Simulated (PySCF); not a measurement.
Si(CCH)2(H)(OH) (C4H4OSi), SMILES [SiH](O)(C#C)C#C. The structure is a stationary point at PBE-D3(BJ)/def2-SVP. The structure was generated by enumeration, and PubChem lists no compound with its InChIKey, so it may never have been made. One conformer was computed; it need not be the lowest.

Calculation: PySCF with PBE-D3(BJ)/def2-SVP.

Harmonic wavenumbers (cm⁻¹): 90, 131, 141, 213, 241, 347, 374, 403, 582, 651, 695, 696, 708, 708, 773, 787, 858, 895, 2085, 2085, 2230, 3389, 3389, 3760. Rotational constants (GHz): 3.798, 2.118, 1.481; symmetry number 1.

Problem. Work out the zero-point energy and the ideal-gas rigid-rotor harmonic-oscillator thermochemistry at 298.15 K and 1 atm.

Solution. ZPE = ½ Σ hcν = ½ × 26228 cm⁻¹ = 156.88 kJ/mol. H − E(el) = 180.39 kJ/mol. Entropy in J/(mol K): translation 165.69, rotation 115.86, vibration 80.42, total 361.97. G − E(el) = 72.47 kJ/mol. Cp = 124.15 J/(mol K). Modes under 150 cm⁻¹ make the vibrational entropy uncertain.
